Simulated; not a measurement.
**Fermi-contact shifts in CaCrF6**

How far does Cr shift the 19F and 43Ca resonances of CaCrF6 at 320 K?

Calculated with an electronic-structure code; DFT, PBEsol+U, plane-wave PAW, default files (PAW set soft_2), collinear spin, scalar-relativistic.

## (1) The starting structure

It takes space group R-3 (No. 148, trigonal). The conventional cell has a = 5.336 Å, b = 5.336 Å, c = 14.153 Å, α = 90.00°, β = 90.00°, γ = 120.00°. Nearest to Cr lie 6 F at 1.83 Å. Nearest to Ca lie 6 F at 2.25 Å. Nearest to F lie 1 Cr at 1.83 Å and 1 Ca at 2.25 Å. F has 1 Cr at 1.83 Å and 1 Ca at 2.25 Å nearest. Nearest to F lie 1 Cr at 1.83 Å and 1 Ca at 2.25 Å. Farther neighbours and most contacts between anions are not listed.

The cell is an entry of the Crystallography Open Database; it need not be the form that is stable at ambient conditions. The run's cell holds 16 atoms, a multiple of the primitive cell, so that one ion can be reversed against another. The atoms were relaxed beforehand at this level of theory at fixed cell, with all moments parallel.

## (2) All moments parallel

With all Cr moments parallel, the spin density at each nucleus is that of the fully magnetised paramagnet. A Hubbard U holds the open shell closer to the ion than the plain functional does, which changes how much spin reaches the ligands.

The input, input.yaml:

```yaml
crystal:
  lattice:
    - [-5.336, 9.2422231, 0.0]
    - [-5.336, 0.0, 0.0]
    - [-2.668, 1.54037052, 4.71766667]
  atoms:
    - { symbol: Cr, position: [0.0, 0.0, 0.0], spin: 2.0 }
    - { symbol: Cr, position: [0.5, 0.0, 0.0], spin: 2.0 }
    - { symbol: Ca, position: [0.25, 0.5, 0.5] }
    - { symbol: Ca, position: [0.75, 0.5, 0.5] }
    - { symbol: F, position: [0.1691480993, 0.7833630037, 0.7742330324] }
    - { symbol: F, position: [0.6691480993, 0.7833630037, 0.7742330324] }
    - { symbol: F, position: [0.0520525815, 0.3383244807, 0.7741974139] }
    - { symbol: F, position: [0.5520525815, 0.3383244807, 0.7741974139] }
    - { symbol: F, position: [0.391672969, 0.1040769443, 0.7742751225] }
    - { symbol: F, position: [0.891672969, 0.1040769443, 0.7742751225] }
    - { symbol: F, position: [0.3308519007, 0.2166369963, 0.2257669676] }
    - { symbol: F, position: [0.8308519007, 0.2166369963, 0.2257669676] }
    - { symbol: F, position: [0.4479474185, 0.6616755193, 0.2258025861] }
    - { symbol: F, position: [0.9479474185, 0.6616755193, 0.2258025861] }
    - { symbol: F, position: [0.108327031, 0.8959230557, 0.2257248775] }
    - { symbol: F, position: [0.608327031, 0.8959230557, 0.2257248775] }
magnetization:
  spin_polarized: true
kpoints:
  mp_grid: { grid: [3, 5, 5] }
scf:
  lower_state_search: "off"
  occupations: { method: fermi_dirac, width: 0.02 }
hamiltonian:
  xc: pbesol
  hubbard: [{ species: Cr, l: d, u_eff: 3.7 }]
output:
  efg:
    contact_densities: true
    quadrupole_moments_barn: { Cr: -0.15, Ca: -0.0408 }
  forces: false
  write_density: true
  write_potential: true
  elf: true
  volumetric_format: npy
```

Command:

```
dft run input.yaml --threads 4 --pin off --max-ram 8192MiB --backend cpu --events-out ev --progress --plain --runs-dir out
```

Numbers of over 12 decimals in the logs are rounded to 6 here.

The program printed:

```text
[a pick of lines, long numbers rounded; other set-up, energy and force rows are left out]
Functional definition: PBEsol
Crystal: 16 atoms, lattice volume = 232.659 Å³
Basis set: ecut = 420 eV, 4555 PW (Γ)
Symmetry: 4 space group operations
Magnetic group: BNS 2.4 (UNI 4), of the structure as read, at distance tolerance 6.2e-5 Å
k-points: 38 of 75
Functional: x = pbesol(κ = 0.804, μ = 0.123457), c = pbesol(β = 0.046)
SCF iter   1: F=—  HF=-19906.735498 eV  |F-HF|=—  |Δ(HF+E_count)|=         —  Δρ=7.82e-2 (↑7.82e-2 ↓5.84e-2)  dr2=4.19e1  dr2_m=5.59e-1  M=4.000 μB ∫|m|=5.301 μB  β_m=1.00  ethr=3.10e-3  ⟨swp⟩=7.8  Hψ=26783  notcnv=0  defer=295
preconditioner: auto → Kerker (q_TF=auto, 2.482 Å⁻¹)  [metal: Δε(μ)=0.005 eV  Ē_g=12.169 eV  σ=0.020 eV  W_gap=0.07  n_scr=60 (ndim 8)  ℏωp=25.8 eV  f_vac=0.116  D(μ)=17.49/eV (n_scr^D=194)]
SCF iter   2: F=—  HF=-19901.106323 eV  |F-HF|=—  |Δ(HF+E_count)|=    5.63e0  Δρ=2.84e-2 (↑2.84e-2 ↓2.30e-2)  dr2=9.12e0  dr2_m=1.20e-1  M=4.000 μB ∫|m|=5.007 μB  β_m=0.30  ethr=3.10e-3  ⟨swp⟩=3.0  Hψ=13287  notcnv=0  defer=912
SCF iter   3: F=—  HF=-19900.961528 eV  |F-HF|=—  |Δ(HF+E_count)|=   1.45e-1  Δρ=2.32e-2 (↑2.32e-2 ↓1.70e-2)  dr2=5.61e0  dr2_m=1.25e-1  M=4.000 μB ∫|m|=4.998 μB  β_m=0.30  ethr=3.10e-3  ⟨swp⟩=2.7  Hψ=8792  notcnv=0  defer=912
SCF iter   4: F=—  HF=-19899.955319 eV  |F-HF|=—  |Δ(HF+E_count)|=    1.01e0  Δρ=1.24e-2 (↑1.24e-2 ↓1.10e-2)  dr2=1.18e0  dr2_m=4.40e-2  M=4.000 μB ∫|m|=5.122 μB  β_m=1.00  ethr=3.10e-3  ⟨swp⟩=5.0  Hψ=11776  notcnv=0  defer=912
SCF iter   5: F=—  HF=-19899.951329 eV  |F-HF|=—  |Δ(HF+E_count)|=   3.99e-3  Δρ=8.27e-3 (↑8.27e-3 ↓6.40e-3)  dr2=5.52e-1  dr2_m=1.44e-2  M=4.000 μB ∫|m|=4.896 μB  β_m=0.30  ethr=8.95e-4  ⟨swp⟩=2.6  Hψ=12904  notcnv=0  defer=912
SCF iter   6: F=—  HF=-19899.996478 eV  |F-HF|=—  |Δ(HF+E_count)|=   4.51e-2  Δρ=5.38e-3 (↑4.05e-3 ↓5.38e-3)  dr2=1.04e-1  dr2_m=9.61e-3  M=4.000 μB ∫|m|=4.853 μB  β_m=0.30  ethr=4.18e-4  ⟨swp⟩=3.0  Hψ=10510  notcnv=0  defer=912
SCF iter   7: F=—  HF=-19900.156873 eV  |F-HF|=—  |Δ(HF+E_count)|=   1.60e-1  Δρ=3.07e-3 (↑2.40e-3 ↓3.07e-3)  dr2=3.21e-2  dr2_m=9.88e-3  M=4.000 μB ∫|m|=4.787 μB  β_m=0.30  ethr=7.89e-5  ⟨swp⟩=2.5  Hψ=11970  notcnv=0  defer=912
SCF iter   8: F=—  HF=-19900.213088 eV  |F-HF|=—  |Δ(HF+E_count)|=   5.62e-2  Δρ=2.42e-3 (↑2.42e-3 ↓2.28e-3)  dr2=8.53e-3  dr2_m=8.78e-3  M=4.000 μB ∫|m|=4.733 μB  β_m=0.30  ethr=2.43e-5  ⟨swp⟩=2.9  Hψ=9384  notcnv=0  defer=912
SCF iter   9: F=—  HF=-19900.258657 eV  |F-HF|=—  |Δ(HF+E_count)|=   4.56e-2  Δρ=2.83e-3 (↑2.83e-3 ↓1.24e-3)  dr2=8.53e-3  dr2_m=7.97e-3  M=4.000 μB ∫|m|=4.683 μB  β_m=0.30  ethr=6.46e-6  ⟨swp⟩=2.5  Hψ=10716  notcnv=0  defer=912
SCF iter  10: F=—  HF=-19900.276651 eV  |F-HF|=—  |Δ(HF+E_count)|=   1.80e-2  Δρ=2.38e-3 (↑2.38e-3 ↓1.14e-3)  dr2=5.15e-3  dr2_m=6.34e-3  M=4.000 μB ∫|m|=4.647 μB  β_m=0.30  ethr=6.46e-6  ⟨swp⟩=2.3  Hψ=9020  notcnv=0  defer=912
[...]
SCF iter  13: F=—  HF=-19900.297289 eV  |F-HF|=—  |Δ(HF+E_count)|=   3.90e-3  Δρ=1.23e-3 (↑1.23e-3 ↓1.01e-3)  dr2=2.59e-4  dr2_m=2.66e-3  M=4.000 μB ∫|m|=4.575 μB  β_m=0.48  ethr=6.15e-8  ⟨swp⟩=2.1  Hψ=10566  notcnv=0  defer=912
SCF iter  14: F=—  HF=-19900.303542 eV  |F-HF|=—  |Δ(HF+E_count)|=   6.25e-3  Δρ=7.12e-4 (↑2.39e-4 ↓7.12e-4)  dr2=6.18e-4  dr2_m=3.77e-4  M=4.000 μB ∫|m|=4.511 μB  β_m=0.57  ethr=6.15e-8  ⟨swp⟩=3.0  Hψ=12765  notcnv=0  defer=912
SCF iter  15: F=—  HF=-19900.303935 eV  |F-HF|=—  |Δ(HF+E_count)|=   3.93e-4  Δρ=2.47e-4 (↑2.47e-4 ↓1.29e-4)  dr2=7.14e-5  dr2_m=6.73e-5  M=4.000 μB ∫|m|=4.483 μB  β_m=0.73  ethr=6.15e-8  ⟨swp⟩=2.0  Hψ=11818  notcnv=0  defer=912
SCF iter  16: F=—  HF=-19900.304016 eV  |F-HF|=—  |Δ(HF+E_count)|=   8.14e-5  Δρ=6.28e-5 (↑2.10e-5 ↓6.28e-5)  dr2=8.58e-6  dr2_m=2.38e-6  M=4.000 μB ∫|m|=4.478 μB  β_m=0.86  ethr=5.41e-8  ⟨swp⟩=2.2  Hψ=9791  notcnv=0  defer=912
SCF iter  17: F=—  HF=-19900.304018 eV  |F-HF|=—  |Δ(HF+E_count)|=   2.33e-6  Δρ=1.20e-5 (↑1.20e-5 ↓7.18e-6)  dr2=4.82e-7  dr2_m=6.65e-8  M=4.000 μB ∫|m|=4.476 μB  β_m=0.91  ethr=6.50e-9  ⟨swp⟩=1.9  Hψ=7794  notcnv=0  defer=912
SCF iter  18: F=—  HF=-19900.304019 eV  |F-HF|=—  |Δ(HF+E_count)|=   4.04e-7  Δρ=8.10e-6 (↑8.10e-6 ↓4.49e-6)  dr2=2.67e-7  dr2_m=2.58e-8  M=4.000 μB ∫|m|=4.476 μB  β_m=0.95  ethr=3.65e-10  ⟨swp⟩=2.0  Hψ=10488  notcnv=0  defer=912
SCF iter  19: F=—  HF=-19900.304019 eV  |F-HF|=—  |Δ(HF+E_count)|=   1.96e-7  Δρ=6.66e-6 (↑6.66e-6 ↓3.10e-6)  dr2=1.28e-7  dr2_m=1.75e-8  M=4.000 μB ∫|m|=4.476 μB  β_m=0.98  ethr=2.02e-10  ⟨swp⟩=2.0  Hψ=9891  notcnv=0  defer=912
SCF iter  20: F=—  HF=-19900.304019 eV  |F-HF|=—  |Δ(HF+E_count)|=   3.54e-7  Δρ=6.82e-6 (↑6.82e-6 ↓3.85e-6)  dr2=1.93e-7  dr2_m=1.29e-8  M=4.000 μB ∫|m|=4.476 μB  β_m=0.99  ethr=7.58e-11  ⟨swp⟩=11.9  Hψ=27783  notcnv=0
SCF iter  21: F=—  HF=-19900.304020 eV  |F-HF|=—  |Δ(HF+E_count)|=   1.67e-7  Δρ=5.82e-6 (↑5.82e-6 ↓4.52e-6)  dr2=1.57e-7  dr2_m=5.90e-9  M=4.000 μB ∫|m|=4.476 μB  β_m=0.99  ethr=9.69e-11  ⟨swp⟩=2.0  Hψ=10412  notcnv=0
SCF iter  22: F=-19900.304020 eV  HF=-19900.304020 eV  |F-HF|=1.38e-8  |Δ(HF+E_count)|=   1.60e-7  Δρ=3.73e-6 (↑3.73e-6 ↓3.02e-6)  dr2=7.89e-8  dr2_m=2.78e-9  M=4.000 μB ∫|m|=4.476 μB  ethr=7.58e-11  ⟨swp⟩=1.6  Hψ=18938  notcnv=0
SCF 1 converged in 22 iterations: F = -19900.304020 eV  dr2 = 7.89e-8
SCF converged after 22 iterations
Magnetization: 4.0000 μB (68.0000 up, 64.0000 down)
Absolute magnetization: 4.4989 μB (∫|ρ↑−ρ↓|, with the PAW one-centre terms)
Per-site moments (μB) at R_I (Å): [(1.646409, 0.754323), (1.646409, 0.754323), (0.00126435, 0.928187), (0.00126435, 0.928187), (-0.0047166, 0.754352), (-0.0047166, 0.754352), (-0.00465721, 0.754407), (-0.00465721, 0.754407), (-0.0047211, 0.754323), (-0.0047211, 0.754323), (-0.0047166, 0.754352), (-0.0047166, 0.754352), (-0.00465721, 0.754407), (-0.00465721, 0.754407), (-0.0047211, 0.754323), (-0.0047211, 0.754323)]
Free energy (F): -19900.304020 eV
Fermi energy:    2.133955 eV
--- PAW observables at the nuclei: V_zz in 10²¹ V/m², potentials from the cell's mean, atoms counted from 1 ---
  atom   1  Cr V_zz =   +11.285044   η = 0.0037   by run symmetry: allowed   C_q = -40.9307 MHz
            electrostatic potential = -2848.595609 V   contact ρ = 76149.834572 e/Å³   contact ρ_s (e/Å³): all electrons -1.847353, valence +2.320445
  atom   2  Cr V_zz =   +11.285044   η = 0.0037   by run symmetry: allowed   C_q = -40.9307 MHz
            electrostatic potential = -2848.595609 V   contact ρ = 76149.834572 e/Å³   contact ρ_s (e/Å³): all electrons -1.847353, valence +2.320445
  atom   3  Ca V_zz =    -0.183242   η = 0.0306   by run symmetry: allowed   C_q = +0.1808 MHz
            electrostatic potential = -2211.111844 V   contact ρ = 41136.998782 e/Å³   contact ρ_s (e/Å³): all electrons +0.013425, valence +0.015437
  atom   4  Ca V_zz =    -0.183242   η = 0.0306   by run symmetry: allowed   C_q = +0.1808 MHz
            electrostatic potential = -2211.111844 V   contact ρ = 41136.998782 e/Å³   contact ρ_s (e/Å³): all electrons +0.013425, valence +0.015437
  atom   5  F  V_zz =   +10.781489   η = 0.2650   by run symmetry: allowed
            electrostatic potential = -734.044423 V   contact ρ = 3109.661799 e/Å³   contact ρ_s (e/Å³): all electrons -0.019067, valence -0.028290
  atom   6  F  V_zz =   +10.781489   η = 0.2650   by run symmetry: allowed
            electrostatic potential = -734.044423 V   contact ρ = 3109.661799 e/Å³   contact ρ_s (e/Å³): all electrons -0.019067, valence -0.028290
  atom   7  F  V_zz =   +10.785686   η = 0.2638   by run symmetry: allowed
            electrostatic potential = -734.044915 V   contact ρ = 3109.661102 e/Å³   contact ρ_s (e/Å³): all electrons -0.019064, valence -0.028167
  atom   8  F  V_zz =   +10.785686   η = 0.2638   by run symmetry: allowed
            electrostatic potential = -734.044915 V   contact ρ = 3109.661102 e/Å³   contact ρ_s (e/Å³): all electrons -0.019064, valence -0.028167
  atom   9  F  V_zz =   +10.780988   η = 0.2651   by run symmetry: allowed
            electrostatic potential = -734.043722 V   contact ρ = 3109.662070 e/Å³   contact ρ_s (e/Å³): all electrons -0.019085, valence -0.028315
  atom  10  F  V_zz =   +10.780988   η = 0.2651   by run symmetry: allowed
            electrostatic potential = -734.043722 V   contact ρ = 3109.662070 e/Å³   contact ρ_s (e/Å³): all electrons -0.019085, valence -0.028315
  atom  11  F  V_zz =   +10.781489   η = 0.2650   by run symmetry: allowed
            electrostatic potential = -734.044423 V   contact ρ = 3109.661799 e/Å³   contact ρ_s (e/Å³): all electrons -0.019067, valence -0.028290
  atom  12  F  V_zz =   +10.781489   η = 0.2650   by run symmetry: allowed
            electrostatic potential = -734.044423 V   contact ρ = 3109.661799 e/Å³   contact ρ_s (e/Å³): all electrons -0.019067, valence -0.028290
  atom  13  F  V_zz =   +10.785686   η = 0.2638   by run symmetry: allowed
            electrostatic potential = -734.044915 V   contact ρ = 3109.661102 e/Å³   contact ρ_s (e/Å³): all electrons -0.019064, valence -0.028167
  atom  14  F  V_zz =   +10.785686   η = 0.2638   by run symmetry: allowed
            electrostatic potential = -734.044915 V   contact ρ = 3109.661102 e/Å³   contact ρ_s (e/Å³): all electrons -0.019064, valence -0.028167
  atom  15  F  V_zz =   +10.780988   η = 0.2651   by run symmetry: allowed
            electrostatic potential = -734.043722 V   contact ρ = 3109.662070 e/Å³   contact ρ_s (e/Å³): all electrons -0.019085, valence -0.028315
  atom  16  F  V_zz =   +10.780988   η = 0.2651   by run symmetry: allowed
            electrostatic potential = -734.043722 V   contact ρ = 3109.662070 e/Å³   contact ρ_s (e/Å³): all electrons -0.019085, valence -0.028315
--- Band table (eV; the first three rows and the last of 76) ---
  k-point 0 ↑: bands = ["-71.3379", "-71.3378", "-42.9984", "-42.9984", "-42.6104", "-42.6103", "-42.6089", "-42.6089", "-35.2403", "-35.2400", "-19.9981", "-19.9086", "-19.5182", "-19.4971", "-19.4307", "-19.3890", "-19.3880", "-19.3302", "-19.3290", "-19.2763", "-19.2342", "-19.1986", "-16.1811", "-16.1416", "-16.1350", "-16.1296", "-16.1293", "-16.1160", "-3.4373", "-3.4368", "-3.3249", "-3.1122", "-2.9929", "-2.9 [...]
  k-point 1 ↑: bands = ["-71.3378", "-71.3378", "-42.9984", "-42.9984", "-42.6104", "-42.6103", "-42.6089", "-42.6089", "-35.2402", "-35.2400", "-19.9510", "-19.9472", "-19.4965", "-19.4842", "-19.4460", "-19.4450", "-19.3796", "-19.3151", "-19.2731", "-19.2694", "-19.2682", "-19.2301", "-16.1593", "-16.1355", "-16.1352", "-16.1345", "-16.1340", "-16.1275", "-3.3952", "-3.3947", "-3.3766", "-3.1575", "-2.9731", "-2.9 [...]
  k-point 2 ↑: bands = ["-71.3378", "-71.3378", "-42.9985", "-42.9984", "-42.6104", "-42.6103", "-42.6089", "-42.6089", "-35.2401", "-35.2400", "-19.9981", "-19.8474", "-19.4928", "-19.4918", "-19.4701", "-19.4434", "-19.4258", "-19.3151", "-19.3082", "-19.2922", "-19.2165", "-19.2154", "-16.1648", "-16.1450", "-16.1447", "-16.1269", "-16.1205", "-16.1147", "-3.4763", "-3.3202", "-3.3198", "-3.2522", "-3.1052", "-2.9 [...]
  k-point 37 ↓: bands = ["-69.1774", "-69.1774", "-41.3661", "-41.3661", "-40.2711", "-40.2711", "-40.2676", "-40.2676", "-35.2384", "-35.2379", "-19.9429", "-19.9276", "-19.4716", "-19.4675", "-19.4524", "-19.4335", "-19.3382", "-19.3161", "-19.2712", "-19.2504", "-19.2387", "-19.2299", "-16.1564", "-16.1522", "-16.1309", "-16.1280", "-16.1178", "-16.1178", "-2.8571", "-2.8369", "-2.7716", "-2.6755", "-2.6285", "-2. [...]
Occupation matrices written to <dir>
```

Elapsed: 44 s, on 4 threads of Arm Neoverse V2, shared host; peak memory 1.6 GiB; 2.8 min of CPU time.

The cell holds 4.00 μB on 2 Cr, so S = 1.00. The contact field is B = (2μ₀/3) μB ρ_s, 7.769 T for 1 e/Å³, and A_iso = γB/(2πS) sums over all ions. The valence part leaves out the polarisation of the shells that the files keep in the core (H has none; for Li and Na most or all inner electrons count as valence):

| site | atom | atoms in cell | links to Cr | field (T) | valence part (T) | A_iso (MHz) |
| --- | --- | --- | --- | --- | --- | --- |
| F | 5 | 12 | bonded to 1 Cr at 1.83 Å | -0.148 | -0.220 | -5.94 |
| Ca | 3 | 2 | 6 Cr through links of 144° (6) | 0.104 | 0.120 | -0.299 |

Spin density in the ab plane at fractional z = 0.226, with atoms of F within 0.2 Å of it.

Ten even steps from '_' (-0.035 e/Å³) to '@' (0.058 e/Å³), each cell a mean:
```
==::--%%------------====++++++==::--%%------------====++++++
++--__::::------------====++++++--__::::------------====++++
++==--**##------------------==++==--**##------------------==
====--==++==--------====++__::====--==++==--------====++__::
----------====------==++%%::::----------====------==++%%::::
**--------------------==--..@@**--------------------==--..@@
++==----------------------::==++==----------------------::==
====--------------------------====--------------------------
--------------------==----------------------------==--------
--------------------====--------------------------====------
--------------==--..%%++--------------------==--..%%++------
--------------==++%%====--------------------==++%%====------
----------------==##..__--====----------------==##..__--====
==--====--------------::--======--====--------------::--====
==--++++==------------====++++==--++++==------------====++++
```
Columns run along a (10.7 Å), rows up along b (5.3 Å). Atoms in or near the plane, at fractional coordinates: F at (0.33, 0.22), F at (0.83, 0.22), F at (0.45, 0.66), F at (0.95, 0.66), F at (0.11, 0.90), F at (0.61, 0.90).

(Part 1 of 2 ends here.)

[Logs are printed without paths, hosts, clocks, repeated set-up lines and the standing remarks that a program may print on its own settings, such as how far it seeks lower states.]

[Hosts, paths, dates, database ids (printed as entryN), source tags and the programs' standing remarks are cut or masked in the printed files.]
